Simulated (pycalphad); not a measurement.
## Phase fractions of Al-61.8Sn (at.%)

All values are pycalphad results on the COST 507 light-alloy database (1999) (1 atm), not direct measurements. These are 1990s assessments: newer ones move some temperatures and phases. Phase fractions are per mole of atoms.

```json
[
 {"T (°C)": "552", "liquid": "1.000", "fcc": "-", "bct (Sn)": "-"},
 {"T (°C)": "502", "liquid": "0.847", "fcc": "0.153", "bct (Sn)": "-"},
 {"T (°C)": "452", "liquid": "0.754", "fcc": "0.246", "bct (Sn)": "-"},
 {"T (°C)": "402", "liquid": "0.701", "fcc": "0.299", "bct (Sn)": "-"},
 {"T (°C)": "352", "liquid": "0.668", "fcc": "0.332", "bct (Sn)": "-"},
 {"T (°C)": "302", "liquid": "0.648", "fcc": "0.352", "bct (Sn)": "-"},
 {"T (°C)": "252", "liquid": "…", "fcc": "…", "bct (Sn)": "-"},
 {"T (°C)": "202", "liquid": "-", "fcc": "0.378", "bct (Sn)": "0.622"},
 {"T (°C)": "152", "liquid": "-", "fcc": "…", "bct (Sn)": "…"},
 {"T (°C)": "102", "liquid": "-", "fcc": "0.381", "bct (Sn)": "0.619"}
]
```

### Question
What belongs in the gaps?

### Answer

- 252, liquid: 0.634
- 252, fcc: 0.366
- 152, fcc: 0.380
- 152, bct (Sn): 0.620
